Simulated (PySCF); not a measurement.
Gas-phase reaction: 3 Al2O + H2O = 2 AlH + 4 AlO

Computed with PySCF (xtb for GFN2) and rigid-rotor harmonic-oscillator thermochemistry at 1 bar. The comparison is the NASA 1993 polynomial table, which mixes measured and estimated data. After a fit of one offset per element over all species, the range-separated, M06-2X, PBE0/def2-QZVP and CCSD(T)/def2-TZVPP enthalpies, where run, lie to one side of the table for Al2O (-34 kJ/mol), AlH (-36 kJ/mol): a fault of the table's entry, another state or a shared error of the levels is possible; this was not checked at source. † marks an energy on the PBE0/def2-TZVP geometry and frequencies; other levels use their own. 6-31G* has spherical d functions here. Open shells (unrestricted): AlO (multiplicity 2); the rest are closed-shell singlets. GFN2 has no spin-polarisation term. B3LYP is the form with VWN-RPA correlation. The table's entry may be an old estimate for Al2O, AlH, AlO (not checked at source).

| level | ΔH°(298 K), kJ |
|---|---|
| table | 1464.0 |
| B3LYP/6-31G* | 1373.4 |
| BLYP/def2-TZVP† | 1291.0 |
| GFN2-xTB | 1043.6 |
| M06-2X/def2-TZVP† | … |
| PBE0/def2-QZVP† | 1440.0 |
| PBE0/def2-SVP† | … |
| PBE0/def2-TZVP | … |
| r2SCAN/def2-TZVP† | 1361.9 |
| ωB97X-V/def2-TZVP† | … |

Problem. Fill in the missing entries.

Solution. 
- M06-2X/def2-TZVP†, ΔH°(298 K), kJ: 1538.9
- PBE0/def2-SVP†, ΔH°(298 K), kJ: 1469.1
- PBE0/def2-TZVP, ΔH°(298 K), kJ: 1434.5
- ωB97X-V/def2-TZVP†, ΔH°(298 K), kJ: 1485.6
